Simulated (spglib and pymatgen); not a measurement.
Space group I4mm (No. 107); a = 4.2117 Å, b = 4.2117 Å, c = 9.8270 Å, α = 90.00°, β = 90.00°, γ = 90.00°

```
atom  site  symmetry       x       y       z
----  ----  --------  ------  ------  ------
Gd      2a       4mm  0.0000  0.0000  0.0007
Si      2a       4mm  0.0000  0.0000  0.5848
Si      4b      2mm.  0.0000  0.5000  0.2349
Ir      2a       4mm  0.0000  0.0000  0.3461
```

Question: Describe the stacking of atomic layers parallel to (001) and the surface mesh of an ideal cut.

Answer: Surface mesh 4.212 Å × 4.212 Å, angle 90.0°, area 17.74 Å². The stacking repeats (up to a lateral shift) every 4.913 Å. Layers (atoms within 0.1 Å grouped), per mesh:

| layer | height (Å) | atoms | gap to next (Å) |
|---|---|---|---|
| 1 | 0.00 | Gd | 0.83 |
| 2 | 0.83 | Si | 1.48 |
| 3 | 2.30 | Si2 | 1.09 |
| 4 | 3.40 | Ir | 1.52 |

The structure is the DFT-relaxed one (GGA, GGA+U or r2SCAN) of Materials Project entry mp-1069477. (spglib and pymatgen; tolerance 0.01 Å.)
